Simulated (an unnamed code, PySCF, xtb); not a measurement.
Process, species as SMILES: C=CCB(OC)OC + 2 B (BH3) + 2 C (CH4) + 2 O (H2O) → BC (CH5B) [methylborane] + 2 BO (H3BO) + C=C (C2H4) + CC (C2H6) [ethane] + 2 CO (CH4O) [methanol]
Structures are relaxed separately at B3LYP-D3(BJ)/def2-TZVP in the unnamed code, one conformer each, not searched for the lowest. Frequencies are from the unnamed code or PySCF.

Quantity: bond separation energy (0 K, with B3LYP-D3(BJ) harmonic zero-point energies), in kJ/mol. Cores are frozen in the correlated levels unless marked. No spin-orbit coupling. No relativistic terms. CBS marks a two-point X^-3 extrapolation of the correlation energy; Hartree-Fock from the larger set. The bracket is a focal-point correction in the basis named.

| level | program | bond separation energy (kJ/mol) |
|---|---|---|
| GFN1-xTB | xtb | … |
| revPBE-D4/def2-TZVPD | unnamed code + dftd4 | 34.7 |
| B97M-V/def2-TZVPD | unnamed code | … |
| SCS-MP2/STO-3G | unnamed code | -45.7 |
| RI-MP2/CBS(cc-pVTZ,cc-pVQZ)+[CCSD(T)-MP2]/cc-pVTZ | unnamed code | 36.8 |

Problem. What belongs in the gaps?

Solution. 
- GFN1-xTB, bond separation energy (kJ/mol): 16.2
- B97M-V/def2-TZVPD, bond separation energy (kJ/mol): 36.3
